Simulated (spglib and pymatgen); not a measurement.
This cell was written in a non-standard basis with a shifted origin.

```yaml
crystal:
  lattice:
    - [-1.92761, -7.85186, -2.59870]
    - [5.09634, -3.15000, -3.42158]
    - [-1.17664, -10.47802, 0.93757]
  atoms:
    - { symbol: Ge, position: [0.96799, 0.71969, 0.25781] }
    - { symbol: Ge, position: [0.10732, 0.19062, 0.54470] }
    - { symbol: Ge, position: [0.24665, 0.29347, 0.83159] }
    - { symbol: Ge, position: [0.10732, 0.82254, 0.54470] }
    - { symbol: Li, position: [0.59480, 0.48715, 0.71554] }
    - { symbol: Li, position: [0.61984, 0.14547, 0.37386] }
    - { symbol: Li, position: [0.59480, 0.86769, 0.71554] }
    - { symbol: Li, position: [0.61984, 0.52601, 0.37386] }
    - { symbol: Pr, position: [0.00116, 0.87530, 0.91342] }
    - { symbol: Pr, position: [0.21348, 0.13786, 0.17598] }
    - { symbol: Pr, position: [0.60732, 0.50658, 0.04470] }
```

Q: What is the symmetry of this crystal? Give space group, standard cell and sites.

A: Orthorhombic, point group mmm, Pearson symbol oI22; the primitive cell holds 11 atoms. Sites, in one of the equivalent choices of origin:

Space group Immm (No. 71); a = 4.468 Å, b = 6.899 Å, c = 14.863 Å, α = β = γ = 90.00°

```csv
atom,site,symmetry,x,y,z
Li,8l,m..,0.0000,0.3097,0.3292
Pr,2a,mmm,0.0000,0.0000,0.0000
Pr,4j,mm2,0.0000,0.5000,0.1313
Ge,4h,m2m,0.0000,0.1840,0.5000
Ge,4i,mm2,0.0000,0.0000,0.2131
```

Structure: Materials Project mp-1102495, relaxed with DFT. Analysis: spglib and pymatgen, 0.01 Å.
